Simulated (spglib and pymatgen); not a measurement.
An unreduced description of a crystal follows.

```yaml
crystal:
  lattice:
    - [-5.33506, 3.08020, 40.13601]
    - [-1.77835, 3.08020, 40.13601]
    - [-5.33506, 3.08020, 0.00000]
  atoms:
    - { symbol: Mo, position: [0.79553, 0.57748, 0.34479] }
    - { symbol: Mo, position: [0.98339, 0.57748, 0.49027] }
    - { symbol: Te, position: [0.65296, 0.57748, 0.48736] }
    - { symbol: Te, position: [0.02859, 0.57748, 0.11173] }
    - { symbol: Te, position: [0.56237, 0.57748, 0.57795] }
    - { symbol: Te, position: [0.93818, 0.57748, 0.20214] }
    - { symbol: Te, position: [0.84074, 0.57748, 0.63292] }
    - { symbol: Te, position: [0.75033, 0.57748, 0.72333] }
    - { symbol: Te, position: [0.21655, 0.57748, 0.25711] }
    - { symbol: Te, position: [0.12596, 0.57748, 0.34770] }
    - { symbol: W, position: [0.17127, 0.57748, 0.96905] }
    - { symbol: W, position: [0.60765, 0.57748, 0.86601] }
```

**Question.** What is the symmetry of this crystal? Give space group, standard cell and sites.

**Answer.** Trigonal, point group -3m, Pearson symbol hP12; the primitive cell holds 12 atoms. Sites, in one of the equivalent choices of origin:

Space group P-3m1 (No. 164); a = b = 3.5567 Å, c = 40.1360 Å, α = β = 90.00°, γ = 120.00°

| atom | site | symmetry | x | y | z |
|---|---|---|---|---|---|
| Te | 2d | 3m. | 0.6667 | 0.3333 | 0.0487 |
| Te | 2d | 3m. | 0.3333 | 0.6667 | 0.3271 |
| Te | 2d | 3m. | 0.3333 | 0.6667 | 0.2365 |
| Te | 2d | 3m. | 0.6667 | 0.3333 | 0.1391 |
| Mo | 2d | 3m. | 0.3333 | 0.6667 | 0.0939 |
| W | 2d | 3m. | 0.6667 | 0.3333 | 0.2818 |

Structure: Materials Project mp-1028594, relaxed with DFT. Analysis: spglib and pymatgen, 0.01 Å.
